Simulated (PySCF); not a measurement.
Gas-phase reaction: 2 Al(CH₃)₃ + 2 CCl₂ ⇌ 2 Al(CH₃)Cl₂ + C₃H₇ (n-propyl) + C₃H₅ (allyl)

Computed with PySCF and rigid-rotor harmonic-oscillator thermochemistry at 1 bar. S°(298 K) at PBE0/def2-TZVP differs from the NASA 1993 table for C₃H₅ (allyl) (-17 J/mol/K); whether the harmonic model or the table's entry is off was not settled. † marks an energy on the PBE0/def2-TZVP geometry and frequencies; other levels use their own. MP2 and CCSD(T) freeze the core. 6-31G* has spherical d functions here. Open shells (unrestricted): C₃H₇ (n-propyl) (multiplicity 2), C₃H₅ (allyl) (multiplicity 2); the rest are closed-shell singlets. No R ln 2 is added for the mirror-image form of C₃H₇ (n-propyl). Methyl groups turn as free rotors in Al(CH₃)₃, Al(CH₃)Cl₂. Al(CH₃)Cl₂: computed as isolated molecules; such fragments, hydroxides, amides, oligomers or adducts are transient or little studied in the gas. MP2 isn't extrapolated to the basis-set limit; its ΔH°(298 K) is -1017.5 kJ in def2-SVP and -940.0 kJ in def2-TZVPP. CCSD(T) isn't extrapolated to the basis-set limit. The harmonic model lacks anharmonicity and excited electronic states, which grow with temperature; levels with a mode under 35 cm⁻¹ are left out. Internal rotation in C₃H₇ (n-propyl) is treated as a harmonic vibration of one conformer, which makes the entropy rough. Warning, large T1 diagnostic: CCl₂ (CCSD(T)/def2-SVP†). Warning, spin contamination: C₃H₅ (allyl) (CCSD(T)/def2-SVP†, HF/6-31G*, MP2/def2-SVP†).

ΔH° and ΔS° at 298 K: BLYP/def2-TZVP† -869 kJ, -11 J/K; CCSD(T)/def2-SVP† -996 kJ, -11 J/K; HF/6-31G* -1165 kJ, -12 J/K; M06-2X/def2-TZVP† -930 kJ, -11 J/K; MP2/def2-SVP† -1018 kJ, -11 J/K.

Q: With the heat capacities included, give log10 K (1 bar) at 500, 600, 1000, 1200, 2000 K from BLYP/def2-TZVP†, CCSD(T)/def2-SVP†, HF/6-31G*, M06-2X/def2-TZVP†, MP2/def2-SVP†.

A: 
| T (K) | BLYP/def2-TZVP† | CCSD(T)/def2-SVP† | HF/6-31G* | M06-2X/def2-TZVP† | MP2/def2-SVP† |
|---|---|---|---|---|---|
| 500 | 90.1 | 103.4 | 121.0 | 96.5 | 105.7 |
| 600 | 75.0 | 86.0 | 100.8 | 80.3 | 87.9 |
| 1000 | 44.7 | 51.3 | 60.2 | 47.9 | 52.4 |
| 1200 | 37.1 | 42.6 | 50.1 | 39.8 | 43.6 |
| 2000 | 22.1 | 25.4 | 29.9 | 23.7 | 26.0 |
